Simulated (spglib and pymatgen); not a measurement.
Input:

```xyz
13
Lattice="-4.1729 4.1729 2.3190 4.1729 -4.1729 2.3190 4.1729 4.1729 -2.3190" Properties=species:S:1:pos:R:3 pbc="T T T"
Tb     0.0000     0.0000     0.0000
Mn     2.0864     2.0864     1.1595
Mn    -2.0864     2.0864     1.1595
Mn     2.0864     2.0864    -1.1595
Mn     2.0864    -2.0864     1.1595
Mn     3.0159     0.0000     0.0000
Mn     5.3299     0.0000     0.0000
Mn     0.0000     3.0159     0.0000
Mn     0.0000     5.3299     0.0000
Mn     2.2637     4.1729     0.0000
Mn     1.9092     0.0000     2.3190
Mn     4.1729     2.2637     0.0000
Mn     0.0000     1.9092     2.3190
```

Question: What is the symmetry of this crystal? Give space group, standard cell and sites.

Answer: Tetragonal, point group 4/mmm, Pearson symbol tI26; the primitive cell holds 13 atoms. Sites, in one of the equivalent choices of origin:

Space group I4/mmm (No. 139); a = b = 8.346 Å, c = 4.638 Å, α = β = γ = 90.00°

| atom | site | symmetry | x | y | z |
|---|---|---|---|---|---|
| Tb | 2a | 4/mmm | 0.0000 | 0.0000 | 0.0000 |
| Mn | 8f | ..2/m | 0.2500 | 0.2500 | 0.2500 |
| Mn | 8i | m2m. | 0.0000 | 0.3614 | 0.0000 |
| Mn | 8j | m2m. | 0.0000 | 0.2288 | 0.5000 |

Structure: Materials Project mp-972084, relaxed with DFT. Analysis: spglib and pymatgen, 0.01 Å.
